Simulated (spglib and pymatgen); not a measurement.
Space group Imma (No. 74); a = 7.312 Å, b = 7.431 Å, c = 10.635 Å, α = β = γ = 90.00°

```csv
atom,site,symmetry,x,y,z
Cs,4e,mm2,0.0000,0.7500,0.1220
Cr,4b,2/m..,0.0000,0.0000,0.5000
Cu,4c,.2/m.,0.2500,0.2500,0.2500
F,4e,mm2,0.0000,0.2500,0.5623
F,4e,mm2,0.0000,0.2500,0.1827
F,16j,1,0.3084,0.0484,0.1213
```

Problem. List the spots of the zero-order Laue zone for the beam along [101].

Solution. one of each Friedel pair, out to 0.73 1/Å (kinematic intensities, thin crystal, no double diffraction; above 0.5 % of the strongest):

| hkl | g (1/Å) | d (Å) | I (%) |
|---|---|---|---|
| 020 | 0.269 | 3.715 | 20 |
| 1 2 -1 | 0.316 | 3.162 | 52 |
| 1 -2 -1 | 0.316 | 3.162 | 52 |
| 2 0 -2 | 0.332 | 3.013 | 30 |
| 3 0 -3 | 0.498 | 2.008 | 59 |
| 040 | 0.538 | 1.858 | 100 |
| 2 4 -2 | 0.632 | 1.581 | 11 |
| 2 -4 -2 | 0.632 | 1.581 | 11 |
| 4 2 -4 | 0.716 | 1.396 | 5.7 |
| 4 -2 -4 | 0.716 | 1.396 | 5.7 |
| 3 4 -3 | 0.733 | 1.364 | 19 |
| 3 -4 -3 | 0.733 | 1.364 | 19 |

Coordinates from mp-1228892 of the Materials Project (computed, not measured). Analysis: spglib and pymatgen, 0.01 Å.
